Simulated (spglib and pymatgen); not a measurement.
# LiMg in Pmma

Space group Pmma (No. 51); a = 5.026 Å, b = 3.052 Å, c = 5.380 Å, α = β = γ = 90.00°

```json
[
 {"atom": "Li", "site": "2f", "symmetry": "mm2", "x": "0.2500", "y": "0.5000", "z": "0.3344"},
 {"atom": "Mg", "site": "2e", "symmetry": "mm2", "x": "0.7500", "y": "0.0000", "z": "0.1713"}
]
```

All Li atoms are moved by 0.15 Å along [001], the rest is kept.

What space group results, and how do the sites split?

Orthorhombic, point group mm2 (order 4, from 8), Pearson symbol oP4. Geometry alone; nothing is said of energy. Sites in one of the equivalent settings:

Space group Pmm2 (No. 25); a = 3.052 Å, b = 5.026 Å, c = 5.380 Å, α = 90.00°, β = 90.00°, γ = 90.00°

```
atom  site  symmetry       x       y       z
----  ----  --------  ------  ------  ------
Li      1d       mm2  0.5000  0.5000  0.3065
Li      1c       mm2  0.5000  0.0000  0.6377
Mg      1b       mm2  0.0000  0.5000  0.8287
Mg      1a       mm2  0.0000  0.0000  0.1713
```

The structure is the DFT-relaxed one (GGA, GGA+U or r2SCAN) of Materials Project entry mp-1094675. Worked out with spglib and pymatgen to 0.01 Å.
